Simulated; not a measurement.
A run for the program: U-CCSD(T)/cc-pVQZ on C2H4 (SMILES [CH]C), 2S+1 = 1, a spin state set in the input, which need not be the lowest.

Input for the program:
```yaml
crystal:
  periodic: [false, false, false]
  atoms:
    - {symbol: C, position_ang: [0.75921433, -0.41550932, 0.04138084]}
    - {symbol: C, position_ang: [-0.55691177, 0.18062125, -0.08390434]}
    - {symbol: H, position_ang: [1.48074545, 0.42276584, 0.10174390]}
    - {symbol: H, position_ang: [-0.64873037, 0.29310207, 1.03002041]}
    - {symbol: H, position_ang: [-1.36219547, -0.49428370, -0.37682812]}
    - {symbol: H, position_ang: [-0.68363504, 1.18774426, -0.49979518]}
basis:
  gaussian:
    orbitals: cc-pVQZ
correlation: {method: ccsd_t, electrons: outside_noble_gas}
scf: {omitted_lower_state_checks: [cluster_reference]}
magnetization: {spin_polarized: true, initial_magnetization: 0}
```

The log:

```
WARN dft: RAYON_NUM_THREADS=2 ignored (pool sized by the plan → 2); use --threads N
Functional definition: HF
these checks for a lower state are left out or cut short: cluster_reference
integrals: 2.07 GiB planned
1323 factors; integrals over basis functions are off by at most 1.1e-3 eV
mean field: 0.85 GiB planned
mean field evaluation 1: about -2119.7629 eV, gradient 1.6e1 eV
mean field evaluation 2: about -2119.7631 eV, gradient 1.6e1 eV
mean field evaluation 4: about -2121.3427 eV, gradient 1.8e0 eV
mean field evaluation 8: about -2121.3789 eV, gradient 1.2e-1 eV
mean field evaluation 16: about -2121.6033 eV, gradient 4.8e-1 eV
mean field -2121.62496548 eV, -77.9682793923 hartree, gradient 1.2e-6 eV, S^2 0.561030; 2 other end points of the search recorded, 0 dependent functions left out
2 core orbitals not correlated
reference -2121.62496548 eV, -77.9682793923 hartree; 6, 6 occupied and 222, 222 virtual orbitals, 1323 factors
second order -8.79863796 eV of doubles, -0.00000000 eV of singles
coupled cluster: 2.97 GiB planned
cycle   1  -9.25851662 eV  change   -4.6e-1 eV  update   6.6e-2
cycle   2  -9.52526011 eV  change   -2.7e-1 eV  update   2.7e-2
cycle   3  -9.57938938 eV  change   -5.4e-2 eV  update   1.9e-2
cycle   4  -9.58677665 eV  change   -7.4e-3 eV  update   1.5e-2
cycle   5  -9.61003013 eV  change   -2.3e-2 eV  update   1.3e-2
cycle   6  -9.64205336 eV  change   -3.2e-2 eV  update   9.8e-3
cycle   7  -9.67415559 eV  change   -3.2e-2 eV  update   6.0e-3
cycle   8  -9.68389985 eV  change   -9.7e-3 eV  update   2.3e-3
cycle   9  -9.68416954 eV  change   -2.7e-4 eV  update   9.6e-4
cycle  10  -9.68430832 eV  change   -1.4e-4 eV  update   4.3e-4
cycle  11  -9.68454945 eV  change   -2.4e-4 eV  update   3.1e-4
cycle  12  -9.68435705 eV  change    1.9e-4 eV  update   1.9e-4
cycle  13  -9.68433744 eV  change    2.0e-5 eV  update   1.2e-4
cycle  14  -9.68441378 eV  change   -7.6e-5 eV  update   7.3e-5
cycle  15  -9.68436845 eV  change    4.5e-5 eV  update   3.8e-5
cycle  16  -9.68440412 eV  change   -3.6e-5 eV  update   1.8e-5
cycle  17  -9.68440608 eV  change   -2.0e-6 eV  update   6.9e-6
cycle  18  -9.68441997 eV  change   -1.4e-5 eV  update   3.6e-6
cycle  19  -9.68442405 eV  change   -4.1e-6 eV  update   1.5e-6
coupled cluster: 2.99 GiB planned
perturbative correction -0.38303795 eV, -0.0140763850 hartree
Total energy: -2131.69242748 eV, -78.3382517968 hartree
Checks for a lower state left out: cluster_reference
```

The calculation finished and met its thresholds. Its determinant has ⟨S²⟩ = 0.56, a mixture of spin states.

Cost: very roughly 40 core-minutes.
